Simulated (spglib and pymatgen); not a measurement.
Space group P-1 (No. 2); a = 5.257 Å, b = 5.313 Å, c = 6.326 Å, α = 73.95°, β = 86.21°, γ = 66.55°

```tsv
atom	site	symmetry	x	y	z
Fe	2i	1	0.1946	0.2535	0.7077
P	2i	1	0.1733	0.1253	0.2323
O	2i	1	0.5759	0.1355	0.6465
O	2i	1	0.0900	0.3499	0.3679
O	2i	1	0.9264	0.0449	0.2253
O	2i	1	0.2438	0.2578	0.0032
```

### Question
List all atoms of the conventional cell.

### Answer
12 atoms, in fractional coordinates:

```json
[
 {"atom": "Fe", "x": "0.1946", "y": "0.2535", "z": "0.7077"},
 {"atom": "Fe", "x": "0.8054", "y": "0.7465", "z": "0.2923"},
 {"atom": "P", "x": "0.1733", "y": "0.1253", "z": "0.2323"},
 {"atom": "P", "x": "0.8267", "y": "0.8747", "z": "0.7677"},
 {"atom": "O", "x": "0.4241", "y": "0.8645", "z": "0.3535"},
 {"atom": "O", "x": "0.5759", "y": "0.1355", "z": "0.6465"},
 {"atom": "O", "x": "0.0900", "y": "0.3499", "z": "0.3679"},
 {"atom": "O", "x": "0.9100", "y": "0.6501", "z": "0.6321"},
 {"atom": "O", "x": "0.0736", "y": "0.9551", "z": "0.7747"},
 {"atom": "O", "x": "0.9264", "y": "0.0449", "z": "0.2253"},
 {"atom": "O", "x": "0.2438", "y": "0.2578", "z": "0.0032"},
 {"atom": "O", "x": "0.7562", "y": "0.7422", "z": "0.9968"}
]
```

Coordinates from mp-753395 of the Materials Project (computed, not measured). Worked out with spglib and pymatgen to 0.01 Å.
